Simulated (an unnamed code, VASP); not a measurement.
# BN: VASP beside the unnamed code, part 2 of 3

Aim: how closely do two programs agree when they are given the same cell, functional and k mesh? The cell is taken from a series of VASP runs on this material, whose earlier steps may have relaxed, scaled or displaced it; both programs get it as it stands.

VASP 6.6.1 and the unnamed code.

So far: Set-up; VASP: zone-centre phonons, LDA.

## Step 2: VASP: zone-centre phonons, LDA (continued)

Level of this step: LDA; plane waves and PAW (B, N) (VASP).

Parts of OUTCAR (step 2):

```text
ion  position               nearest neighbor table
   1  0.333  0.667  0.250-   4 1.44   4 1.44   4 1.44
   2  0.667  0.333  0.750-   3 1.44   3 1.44   3 1.44
   3  0.333  0.667  0.750-   2 1.44   2 1.44   2 1.44
   4  0.667  0.333  0.250-   1 1.44   1 1.44   1 1.44

  LATTYP: Found a hexagonal cell.
 ALAT       =     2.4905852083
 C/A-ratio  =     2.5963243868

 Subroutine GETGRP returns: Found 24 space group operations
 (whereof 12 operations were pure point group operations)

The static configuration has the point symmetry D_3d.
 The point group associated with its full space group is D_6h.

 Found     24 irreducible k-points:

   k-points           NKPTS =     24   k-points in BZ     NKDIM =     24   number of bands    NBANDS=     14

   dimension x,y,z NGX =    20 NGY =   20 NGZ =   48
   dimension x,y,z NGXF=    40 NGYF=   40 NGZF=   96

   ENCUT  =  520.0 eV  38.22 Ry    6.18 a.u.   4.63  4.63 12.02*2*pi/ulx,y,z

   NELECT =      16.0000    total number of electrons

 k-points in reciprocal lattice and weights: Automatic mesh
   0.00000000  0.00000000  0.00000000       0.004
   0.11111111 -0.00000000  0.00000000       0.025
   0.22222222  0.00000000  0.00000000       0.025
   0.33333333  0.00000000  0.00000000       0.025
   0.44444444  0.00000000  0.00000000       0.025
   0.11111111  0.11111111  0.00000000       0.025
   0.22222222  0.11111111  0.00000000       0.049
   0.33333333  0.11111111  0.00000000       0.049
   0.44444444  0.11111111  0.00000000       0.025
[...]
0.33333333  0.22222222  0.33333333       0.099
   0.33333333  0.33333333  0.33333333       0.016

 average (electrostatic) potential at core
       1 -33.8535       2 -33.8535       3 -64.4397       4 -64.4397

  Total        0.0074636      0.0074636     -0.0110459      0.0000000      0.0000000      0.0000000
  in kB        0.3442414      0.3442414     -0.5094679      0.0000000      0.0000000      0.0000000
  external PRESSURE =       0.0596716 kB  Pullay stress =       0.0000000 kB

  energy-cutoff  :      520.00
  volume of cell :       34.74
      direct lattice vectors                 reciprocal lattice vectors
     2.490585208  0.000000000  0.000000000     0.401512061  0.231813096  0.000000000
    -1.245292604  2.156910061  0.000000000     0.000000000  0.463626193  0.000000000
     0.000000000  0.000000000  6.466367114     0.000000000  0.000000000  0.154646339

 POSITION                                       TOTAL-FORCE (eV/Angst)
 -----------------------------------------------------------------------------------
     -0.00000      1.43794      1.61659        -0.000000      0.000000      0.000000
      1.24529      0.71897      4.84978         0.000000     -0.000000      0.000000
     -0.00000      1.43794      4.84978         0.000000     -0.000000      0.000000
      1.24529      0.71897      1.61659        -0.000000      0.000000      0.000000
 -----------------------------------------------------------------------------------
    total drift:                               -0.000000      0.000000      0.000000

 MACROSCOPIC STATIC DIELECTRIC TENSOR (including local field effects in DFT)
 ------------------------------------------------------
           4.918812     0.000000     0.000000
           0.000000     4.918812     0.000000
           0.000000     0.000000     2.883726
 ------------------------------------------------------

 PIEZOELECTRIC TENSOR (including local field effects)  for field in x, y, z        (C/m^2)
          XX          YY          ZZ          XY          YZ          ZX
  --------------------------------------------------------------------------------
  x     0.00000     0.00000     0.00000     0.00000     0.00000     0.00000
  y     0.00000     0.00000     0.00000     0.00000     0.00000     0.00000
  z     0.00000     0.00000     0.00000     0.00000     0.00000     0.00000

 BORN EFFECTIVE CHARGES (including local field effects) (in |e|, cummulative output)
 ---------------------------------------------------------------------------------
 ion    1
    1     2.70493     0.00000     0.00000
    2     0.00000     2.70493     0.00000
    3    -0.00000     0.00000     0.81868
 ion    2
    1     2.70493     0.00000     0.00000
    2     0.00000     2.70493     0.00000
    3    -0.00000     0.00000     0.81868
 ion    3
    1    -2.70493    -0.00000     0.00000
    2    -0.00000    -2.70493     0.00000
    3     0.00000    -0.00000    -0.81868
 ion    4
    1    -2.70493    -0.00000     0.00000
    2    -0.00000    -2.70493     0.00000
    3     0.00000     0.00000    -0.81868

 Eigenvectors and eigenvalues of the dynamical matrix
 ----------------------------------------------------

   1 f  =   41.340512 THz   259.750099 2PiTHz 1378.971055 cm-1   170.970544 meV
             X         Y         Z           dx          dy          dz
     -0.000000  1.437940  1.616592    -0.288454   -0.445654   -0.000000
      1.245293  0.718970  4.849775     0.288454    0.445654    0.000000
     -0.000000  1.437940  4.849775    -0.253811   -0.392131   -0.000000
      1.245293  0.718970  1.616592     0.253811    0.392131   -0.000000

   2 f  =   41.340512 THz   259.750099 2PiTHz 1378.971055 cm-1   170.970544 meV
             X         Y         Z           dx          dy          dz
     -0.000000  1.437940  1.616592    -0.445654    0.288454    0.000000
      1.245293  0.718970  4.849775     0.445654   -0.288454    0.000000
     -0.000000  1.437940  4.849775    -0.392131    0.253811    0.000000
      1.245293  0.718970  1.616592     0.392131   -0.253811   -0.000000

   3 f  =   41.332596 THz   259.700359 2PiTHz 1378.706994 cm-1   170.937804 meV
             X         Y         Z           dx          dy          dz
     -0.000000  1.437940  1.616592    -0.288616   -0.445896   -0.000000
      1.245293  0.718970  4.849775    -0.288616   -0.445896    0.000000
     -0.000000  1.437940  4.849775     0.253634    0.391851    0.000000
      1.245293  0.718970  1.616592     0.253634    0.391851    0.000000

   4 f  =   41.332596 THz   259.700359 2PiTHz 1378.706994 cm-1   170.937804 meV
             X         Y         Z           dx          dy          dz
     -0.000000  1.437940  1.616592     0.445896   -0.288616   -0.000000
      1.245293  0.718970  4.849775     0.445896   -0.288616   -0.000000
     -0.000000  1.437940  4.849775    -0.391851    0.253634   -0.000000
      1.245293  0.718970  1.616592    -0.391851    0.253634   -0.000000

   5 f  =   24.314394 THz   152.771846 2PiTHz  811.040900 cm-1   100.556210 meV
             X         Y         Z           dx          dy          dz
     -0.000000  1.437940  1.616592     0.000000   -0.000000    0.529034
      1.245293  0.718970  4.849775    -0.000000    0.000000   -0.529034
     -0.000000  1.437940  4.849775    -0.000000    0.000000    0.469172
      1.245293  0.718970  1.616592     0.000000   -0.000000   -0.469172

   6 f  =   22.493393 THz   141.330156 2PiTHz  750.298827 cm-1    93.025157 meV
             X         Y         Z           dx          dy          dz
     -0.000000  1.437940  1.616592     0.000000    0.000000   -0.531109
      1.245293  0.718970  4.849775    -0.000000   -0.000000   -0.531109
     -0.000000  1.437940  4.849775    -0.000000   -0.000000    0.466823
      1.245293  0.718970  1.616592     0.000000    0.000000    0.466823

   7 f  =    3.507790 THz    22.040093 2PiTHz  117.007271 cm-1    14.507046 meV
             X         Y         Z           dx          dy          dz
     -0.000000  1.437940  1.616592     0.000000    0.000000   -0.469172
      1.245293  0.718970  4.849775    -0.000000   -0.000000    0.469172
     -0.000000  1.437940  4.849775    -0.000000   -0.000000    0.529034
      1.245293  0.718970  1.616592     0.000000    0.000000   -0.529034

   8 f  =    1.468105 THz     9.224374 2PiTHz   48.970701 cm-1     6.071590 meV
             X         Y         Z           dx          dy          dz
     -0.000000  1.437940  1.616592     0.253879    0.392087   -0.000000
      1.245293  0.718970  4.849775    -0.253879   -0.392087   -0.000000
     -0.000000  1.437940  4.849775    -0.288532   -0.445604   -0.000000
      1.245293  0.718970  1.616592     0.288532    0.445604   -0.000000

   9 f  =    1.468105 THz     9.224374 2PiTHz   48.970701 cm-1     6.071590 meV
             X         Y         Z           dx          dy          dz
     -0.000000  1.437940  1.616592     0.392087   -0.253879    0.000000
      1.245293  0.718970  4.849775    -0.392087    0.253879    0.000000
     -0.000000  1.437940  4.849775    -0.445604    0.288532    0.000000
      1.245293  0.718970  1.616592     0.445604   -0.288532    0.000000

  10 f/i=    0.001624 THz     0.010205 2PiTHz    0.054175 cm-1     0.006717 meV
             X         Y         Z           dx          dy          dz
     -0.000000  1.437940  1.616592    -0.430498   -0.180413    0.000000
      1.245293  0.718970  4.849775    -0.430498   -0.180413    0.000000
     -0.000000  1.437940  4.849775    -0.489873   -0.205296    0.000000
      1.245293  0.718970  1.616592    -0.489873   -0.205296    0.000000

  11 f/i=    0.001624 THz     0.010205 2PiTHz    0.054175 cm-1     0.006717 meV
             X         Y         Z           dx          dy          dz
     -0.000000  1.437940  1.616592    -0.180413    0.430498   -0.000000
      1.245293  0.718970  4.849775    -0.180413    0.430498   -0.000000
     -0.000000  1.437940  4.849775    -0.205296    0.489873   -0.000000
      1.245293  0.718970  1.616592    -0.205296    0.489873   -0.000000

  12 f/i=    0.002967 THz     0.018639 2PiTHz    0.098952 cm-1     0.012269 meV
             X         Y         Z           dx          dy          dz
     -0.000000  1.437940  1.616592    -0.000000    0.000000    0.466823
      1.245293  0.718970  4.849775    -0.000000    0.000000    0.466823
     -0.000000  1.437940  4.849775    -0.000000    0.000000    0.531109
      1.245293  0.718970  1.616592    -0.000000    0.000000    0.531109

 MACROSCOPIC STATIC DIELECTRIC TENSOR IONIC CONTRIBUTION
 ------------------------------------------------------
           1.787574     0.000000    -0.000000
           0.000000     1.787574     0.000000
          -0.000000     0.000000     0.552898
 ------------------------------------------------------

 ELASTIC MODULI CONTR FROM IONIC RELAXATION (kBar)
 Direction    XX          YY          ZZ          XY          YZ          ZX
 --------------------------------------------------------------------------------
 XX        -462.3850    462.3850     -0.0000     -0.0000      0.0000     -0.0000
 YY         462.3850   -462.3850     -0.0000     -0.0000     -0.0000      0.0000
 ZZ          -0.0000     -0.0000     -0.0000     -0.0000     -0.0000      0.0000
 XY          -0.0000     -0.0000     -0.0000   -462.3850     -0.0000      0.0000
 YZ           0.0000     -0.0000     -0.0000     -0.0000     -0.0000      0.0000
 ZX          -0.0000      0.0000      0.0000      0.0000      0.0000     -0.0000
 --------------------------------------------------------------------------------

 PIEZOELECTRIC TENSOR IONIC CONTR  for field in x, y, z        (C/m^2)
          XX          YY          ZZ          XY          YZ          ZX
  --------------------------------------------------------------------------------
  x    -0.00000     0.00000    -0.00000    -0.00000    -0.00000     0.00000
  y    -0.00000     0.00000     0.00000     0.00000     0.00000    -0.00000
  z     0.00000    -0.00000    -0.00000    -0.00000    -0.00000     0.00000
```

(Continued in part 3 of 3.)

[Lines on the potential files, build, host, timing and source positions are cut from VASP's logs without a mark.]

[Logs are printed without paths, hosts, clocks, repeated set-up lines and the standing remarks that a program may print on its own settings, such as how far it seeks lower states.]

[Hosts, paths, dates, database ids (printed as entryN), source tags and the programs' standing remarks are cut or masked in the printed files.]
